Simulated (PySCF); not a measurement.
Gas-phase reaction: 2 BBr₃ + F₂ = 3 Br₂ + 2 BF

Computed with PySCF and rigid-rotor harmonic-oscillator thermochemistry at 1 bar. † marks an energy on the PBE0/def2-TZVP geometry and frequencies; other levels use their own. MP2 and CCSD(T) freeze the core. All species are closed-shell singlets. Br: all electrons, no relativistic terms. MP2 isn't extrapolated to the basis-set limit. CCSD(T) isn't extrapolated to the basis-set limit.

```json
[
 {"level": "BLYP/def2-TZVP†", "ΔH°(298 K), kJ": "244"},
 {"level": "CCSD(T)/def2-TZVPP†", "ΔH°(298 K), kJ": "?"},
 {"level": "HF/def2-TZVP†", "ΔH°(298 K), kJ": "171"},
 {"level": "M06-2X/def2-TZVP†", "ΔH°(298 K), kJ": "282"},
 {"level": "MP2/def2-SVP†", "ΔH°(298 K), kJ": "419"},
 {"level": "PBE/def2-SVP", "ΔH°(298 K), kJ": "?"},
 {"level": "PBE0/def2-QZVP†", "ΔH°(298 K), kJ": "?"},
 {"level": "PBE0/def2-SVP†", "ΔH°(298 K), kJ": "410"},
 {"level": "ωB97X-V/def2-TZVP†", "ΔH°(298 K), kJ": "?"}
]
```

Q: Fill in the missing entries.

A: 
- CCSD(T)/def2-TZVPP†, ΔH°(298 K), kJ: 314
- PBE/def2-SVP, ΔH°(298 K), kJ: 404
- PBE0/def2-QZVP†, ΔH°(298 K), kJ: 327
- ωB97X-V/def2-TZVP†, ΔH°(298 K), kJ: 324
